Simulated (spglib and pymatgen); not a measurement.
Ce$_{4}$Mg$_{7}$Ge$_{6}$ in C2/m

Space group C2/m (No. 12); a = 16.8694 Å, b = 4.5044 Å, c = 12.7432 Å, α = 90.00°, β = 122.78°, γ = 90.00°

```json
[
 {"atom": "Ce", "site": "4i", "symmetry": "m", "x": "0.2679", "y": "0.0000", "z": "0.3907"},
 {"atom": "Ce", "site": "4i", "symmetry": "m", "x": "0.3722", "y": "0.0000", "z": "0.1645"},
 {"atom": "Mg", "site": "4i", "symmetry": "m", "x": "0.0392", "y": "0.0000", "z": "0.1388"},
 {"atom": "Mg", "site": "4i", "symmetry": "m", "x": "0.0629", "y": "0.0000", "z": "0.3968"},
 {"atom": "Mg", "site": "4i", "symmetry": "m", "x": "0.1892", "y": "0.5000", "z": "0.1539"},
 {"atom": "Mg", "site": "2d", "symmetry": "2/m", "x": "0.0000", "y": "0.5000", "z": "0.5000"},
 {"atom": "Ge", "site": "4i", "symmetry": "m", "x": "0.1220", "y": "0.0000", "z": "0.6553"},
 {"atom": "Ge", "site": "4i", "symmetry": "m", "x": "0.1515", "y": "0.0000", "z": "0.0218"},
 {"atom": "Ge", "site": "4i", "symmetry": "m", "x": "0.1096", "y": "0.5000", "z": "0.3100"}
]
```

### Question
List all atoms of the conventional cell.

### Answer
34 atoms, in fractional coordinates:

```csv
atom,x,y,z
Ce,0.2321,0.5000,0.6093
Ce,0.2679,0.0000,0.3907
Ce,0.7321,0.0000,0.6093
Ce,0.7679,0.5000,0.3907
Ce,0.1278,0.5000,0.8355
Ce,0.3722,0.0000,0.1645
Ce,0.6278,0.0000,0.8355
Ce,0.8722,0.5000,0.1645
Mg,0.0392,0.0000,0.1388
Mg,0.4608,0.5000,0.8612
Mg,0.5392,0.5000,0.1388
Mg,0.9608,0.0000,0.8612
Mg,0.0629,0.0000,0.3968
Mg,0.4371,0.5000,0.6032
Mg,0.5629,0.5000,0.3968
Mg,0.9371,0.0000,0.6032
Mg,0.1892,0.5000,0.1539
Mg,0.3108,0.0000,0.8461
Mg,0.6892,0.0000,0.1539
Mg,0.8108,0.5000,0.8461
Mg,0.0000,0.5000,0.5000
Mg,0.5000,0.0000,0.5000
Ge,0.1220,0.0000,0.6553
Ge,0.3780,0.5000,0.3447
Ge,0.6220,0.5000,0.6553
Ge,0.8780,0.0000,0.3447
Ge,0.1515,0.0000,0.0218
Ge,0.3485,0.5000,0.9782
Ge,0.6515,0.5000,0.0218
Ge,0.8485,0.0000,0.9782
Ge,0.1096,0.5000,0.3100
Ge,0.3904,0.0000,0.6900
Ge,0.6096,0.0000,0.3100
Ge,0.8904,0.5000,0.6900
```

The structure is the DFT-relaxed one (GGA, GGA+U or r2SCAN) of Materials Project entry mp-1205465. Analysis: spglib and pymatgen, 0.01 Å.
